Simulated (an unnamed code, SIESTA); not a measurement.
**NaLiMg6 (P1, 8 atoms in the cell) computed with different codes at matched settings**

Relaxation of cell and atoms.

```yaml
crystal:
  lattice:
    - [5.24144, 0.00000, 0.00000]
    - [0.00000, 3.22309, 5.57606]
    - [0.00000, -3.22309, 5.57606]
  atoms:
    - { symbol: Na, position: [0.49218, 0.65810, 0.68237] }
    - { symbol: Li, position: [0.00460, 0.82823, 0.82552] }
    - { symbol: Mg, position: [0.01793, 0.33020, 0.84235] }
    - { symbol: Mg, position: [0.99477, 0.83938, 0.31397] }
    - { symbol: Mg, position: [0.01308, 0.32905, 0.36545] }
    - { symbol: Mg, position: [0.47945, 0.16599, 0.67208] }
    - { symbol: Mg, position: [0.49690, 0.68893, 0.14172] }
    - { symbol: Mg, position: [0.50109, 0.16012, 0.15653] }
```

Shared settings, as the unnamed code writes them: kpoints.mp_grid.grid = 3 3 3; scf.occupations.method = fermi_dirac; scf.occupations.width = 0.136 eV. Potentials and cutoffs stand in the table.

| code | model | final volume (Å³/atom) | cutoff |
|---|---|---|---|
| SIESTA | GGA PBEsol, numerical atomic orbitals DZP, PseudoDojo PBEsol standard norm-conserving potentials (rewritten from UPF to PSML) | 23.64 | grid 350 Ry |
| unnamed code | PBEsol, PAW files made with PBE | 23.39 | 420 eV |

The spread over the programs that give each value: final volume within 0.25 Å³/atom.

SIESTA uses small atom-centred bases, whose incompleteness enters pressures, forces and empty levels differently from a plane-wave cutoff. The programs treat the finite-basis stress differently while the cell relaxes: the unnamed code adds an estimate of it.

The shared mesh is coarse (it stands for a supercell whose shortest vector is 16 Å), so the values are not converged in it.

The starting cell comes from a database of computed structures (which also holds hypothetical and non-ambient phases and stackings), without a prior relaxation at this level. Its atoms were displaced at random from the sites of space group no. 38.

Keys are those of the unnamed code.
